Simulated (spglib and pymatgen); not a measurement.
Given:

```
Pr(NiAs)2
1.0
   -2.04073     2.04073     4.97282
    2.04073    -2.04073     4.97282
    2.04073     2.04073    -4.97282
Pr Ni As
1 2 2
Cartesian
  0.00000   0.00000   0.00000
  2.04073   0.00000   2.48641
  0.00000   2.04073   2.48641
  0.00000   0.00000   3.61494
  0.00000   0.00000   6.33070
```

Problem. Find the space group, the conventional cell and the occupied Wyckoff positions.

Solution. Tetragonal, point group 4/mmm, Pearson symbol tI10; the primitive cell holds 5 atoms. Sites, in one of the equivalent choices of origin:

Space group I4/mmm (No. 139); a = b = 4.0815 Å, c = 9.9456 Å, α = β = γ = 90.00°

| atom | site | symmetry | x | y | z |
|---|---|---|---|---|---|
| Pr | 2a | 4/mmm | 0.0000 | 0.0000 | 0.0000 |
| Ni | 4d | -4m2 | 0.0000 | 0.5000 | 0.2500 |
| As | 4e | 4mm | 0.0000 | 0.0000 | 0.3635 |

The structure is the DFT-relaxed one (GGA, GGA+U or r2SCAN) of Materials Project entry mp-568993. By spglib and pymatgen, symprec 0.01 Å.
